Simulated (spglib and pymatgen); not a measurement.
Space group P-62m (No. 189); a = b = 7.266 Å, c = 3.240 Å, α = β = 90.00°, γ = 120.00°

```tsv
atom	site	symmetry	x	y	z
Hf	3g	m2m	0.6097	0.6097	0.5000
Ga	3f	m2m	0.2755	0.2755	0.0000
Rh	2c	-6..	0.3333	0.6667	0.0000
Rh	1b	-62m	0.0000	0.0000	0.5000
```

The cell is strained by +3 % along [100]; perpendicular directions and fractional coordinates are kept.

Problem. What space group results, and how do the sites split?

Solution. Orthorhombic, point group mm2 (order 4, from 12), Pearson symbol oS18. Geometry alone; nothing is said of energy. Sites in one of the equivalent settings:

Space group Amm2 (No. 38); a = 3.240 Å, b = 12.584 Å, c = 7.483 Å, α = 90.00°, β = 90.00°, γ = 90.00°

```tsv
atom	site	symmetry	x	y	z
Hf	2b	mm2	0.5000	0.5000	0.8903
Hf	4e	m..	0.5000	0.3048	0.3048
Ga	2a	mm2	0.0000	0.0000	0.7245
Ga	4d	m..	0.0000	0.1377	0.1377
Rh	4d	m..	0.0000	0.3333	0.0000
Rh	2b	mm2	0.5000	0.5000	0.5000
```

The structure is the DFT-relaxed one (GGA, GGA+U or r2SCAN) of Materials Project entry mp-1079842. Worked out with spglib and pymatgen to 0.01 Å.
